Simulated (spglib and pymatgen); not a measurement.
Space group P6₃/mcm (No. 193); a = 9.6999 Å, b = 9.6999 Å, c = 7.0443 Å, α = 90.00°, β = 90.00°, γ = 120.00°

```json
[
 {"atom": "La", "site": "6g", "symmetry": "m2m", "x": "0.2692", "y": "0.2692", "z": "0.7500"},
 {"atom": "La", "site": "4d", "symmetry": "3.2", "x": "0.3333", "y": "0.6667", "z": "0.0000"},
 {"atom": "Sn", "site": "6g", "symmetry": "m2m", "x": "0.3861", "y": "0.3861", "z": "0.2500"},
 {"atom": "Br", "site": "2b", "symmetry": "-3.m", "x": "0.0000", "y": "0.0000", "z": "0.0000"}
]
```

All Sn atoms are moved by 0.15 Å along [001], the rest is kept.

### Question
Which space group has the crystal after this change?

### Answer
Hexagonal, point group 6mm (order 12, from 24), Pearson symbol hP18. (No energy is implied.) Sites in one of the equivalent settings:

Space group P6₃cm (No. 185); a = b = 9.700 Å, c = 7.044 Å, α = β = 90.00°, γ = 120.00°

```tsv
atom	site	symmetry	x	y	z
La	6c	..m	0.2692	0.2692	0.7500
La	4b	3..	0.3333	0.6667	0.0000
Sn	6c	..m	0.3861	0.3861	0.2713
Br	2a	3.m	0.0000	0.0000	0.0000
```

Structure: Materials Project mp-569350, relaxed with DFT. (spglib and pymatgen; tolerance 0.01 Å.)
